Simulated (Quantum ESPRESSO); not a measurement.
Field gradients of Cs$_{2}$LiSbBr$_{6}$ from PBE PAW (JTH datasets; density from pw.x of a modified build of Quantum ESPRESSO, gradients reconstructed from it by a script), 20 Ha, k-mesh 4×4×4 through Γ:

```yaml
crystal:
  lattice:
    - [0.00000, 5.62939, 5.62939]
    - [5.62939, 0.00000, 5.62939]
    - [5.62939, 5.62939, 0.00000]
  atoms:
    - { symbol: Cs, position: [0.75000, 0.75000, 0.75000] }
    - { symbol: Cs, position: [0.25000, 0.25000, 0.25000] }
    - { symbol: Li, position: [0.50000, 0.50000, 0.50000] }
    - { symbol: Sb, position: [0.00000, 0.00000, 0.00000] }
    - { symbol: Br, position: [0.74886, 0.25114, 0.25114] }
    - { symbol: Br, position: [0.25114, 0.74886, 0.74886] }
    - { symbol: Br, position: [0.25114, 0.74886, 0.25114] }
    - { symbol: Br, position: [0.74886, 0.25114, 0.74886] }
    - { symbol: Br, position: [0.25114, 0.25114, 0.74886] }
    - { symbol: Br, position: [0.74886, 0.74886, 0.25114] }
```
The geometry is a computed Materials Project entry, not a measured one. It is Cs2LiSbBr6 in Fm-3m; whether this form has been observed was not checked. Stability against distortions was not tested.

Vzz is the sum of three terms, each taken along its main axis: the smooth valence density, the ions (nucleus and frozen core) with the augmentation charges of all other spheres, and the all-electron minus smooth density in the atom's own sphere. The split hangs on the datasets.  Cores are frozen. Against all-electron runs on small test molecules, this scheme's |Vzz| missed by −5 % on Br.

```json
[
 {"site": "Br (atoms 5, 6, 7, 8, 9, 10)", "smooth valence density": "-0.020", "ions and other spheres": "0.091", "own sphere": "?", "Vzz (a.u.)": "?"}
]
```

Task: Fill in the missing entries.

Result: 
- Br (atoms 5, 6, 7, 8, 9, 10), own sphere: 2.659
- Br (atoms 5, 6, 7, 8, 9, 10), Vzz (a.u.): 2.730
